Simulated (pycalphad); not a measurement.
## Phase fractions of Al-19.2W (at.%)

Source of the numbers: pycalphad with the COST 507 light-alloy database (1999); pressure 1 atm. The data set is of 1999 and partly superseded. Phase fractions are per mole of atoms. Kinetics are ignored, which matters at the lower temperatures.

| T (K) | liquid | AL7W3 | AL77W23 | AL4W | AL5W |
|---|---|---|---|---|---|
| 1725 | 1.000 | - | - | - | - |
| 1675 | 0.898 | 0.102 | - | - | - |
| 1625 | 0.446 | - | 0.554 | - | - |
| 1575 | 0.069 | - | - | 0.931 | - |
| 1525 | 0.053 | - | - | 0.947 | - |
| 1475 | 0.048 | - | - | 0.952 | - |
| 1425 | [?] | - | - | [?] | - |
| 1375 | [?] | - | - | [?] | - |
| 1325 | 0.042 | - | - | 0.958 | - |
| 1275 | 0.041 | - | - | 0.959 | - |
| 1225 | 0.041 | - | - | 0.959 | - |
| 1175 | 0.041 | - | - | 0.959 | - |
| 1125 | - | - | - | 0.760 | 0.240 |
| 1075 | - | - | - | 0.760 | 0.240 |
| 1025 | - | - | - | 0.760 | 0.240 |
| 975 | - | - | - | 0.760 | 0.240 |
| 925 | - | - | - | 0.760 | 0.240 |
| 875 | - | - | - | 0.760 | 0.240 |
| 825 | - | - | - | 0.760 | 0.240 |
| 775 | - | - | - | 0.760 | 0.240 |
| 725 | - | - | - | 0.760 | 0.240 |
| 675 | - | - | - | 0.760 | 0.240 |
| 625 | - | - | - | 0.760 | 0.240 |
| 575 | - | - | - | 0.760 | 0.240 |
| 525 | - | - | - | 0.760 | 0.240 |

Problem. Some entries are withheld; supply them.

Solution. 
- 1425, liquid: 0.045
- 1425, AL4W: 0.955
- 1375, liquid: 0.043
- 1375, AL4W: 0.957

Database names, with the compositions (at.%) that they take in these runs: AL7W3: Al 70 W 30; AL77W23: Al 77 W 23; AL4W: Al 80 W 20; AL5W: Al 83 W 17.
